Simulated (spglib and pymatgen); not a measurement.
```
CELL_PARAMETERS angstrom
      4.52097     0.00000     0.00000
      0.00000     4.52097     0.00000
      0.00000     0.00000     4.52097
ATOMIC_POSITIONS crystal
  Rb 0.00000 0.00000 0.00000
  Ca 0.50000 0.50000 0.50000
  H  0.50000 0.00000 0.50000
  H  0.00000 0.50000 0.50000
  H  0.50000 0.50000 0.00000
```

Q: Give the reciprocal lattice vectors (with 2π) and the volume of the Brillouin zone.

A: rows in 1/Å:
```
1.3898  0.0000  0.0000
0.0000  1.3898  0.0000
0.0000  0.0000  1.3898
```

Zone volume 2.684 Å⁻³.

Q: Reduce the Γ-centred 8×8×8 Monkhorst–Pack mesh by symmetry and time reversal: how many points are left?

A: 35 of 512.

Structure: Materials Project mp-23949, relaxed with DFT. By spglib and pymatgen, symprec 0.01 Å.
